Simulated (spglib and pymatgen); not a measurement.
# CdBr₂: a form to analyse

```
CdBr2
1.0
    2.00925     1.16004    13.22740
   -2.00925     1.16004    13.22740
    0.00000    -2.32008    13.22740
Cd Br
2 4
Direct
  0.00000   0.00000   0.00000
  0.50000   0.50000   0.50000
  0.20608   0.20608   0.20608
  0.79392   0.79392   0.79392
  0.62725   0.62725   0.62725
  0.37275   0.37275   0.37275
```

Q: Give the reciprocal lattice vectors (with 2π) and the volume of the Brillouin zone.

A: rows in 1/Å:
```
 1.5636   0.9027   0.1583
-1.5636   0.9027   0.1583
 0.0000  -1.8054   0.1583
```

Zone volume 1.341 Å⁻³.

Q: Reduce the Γ-centred 10×10×10 Monkhorst–Pack mesh by symmetry and time reversal: how many points are left?

A: 116 of 1000.

Coordinates from mp-568722 of the Materials Project (computed, not measured). (spglib and pymatgen; tolerance 0.01 Å.)
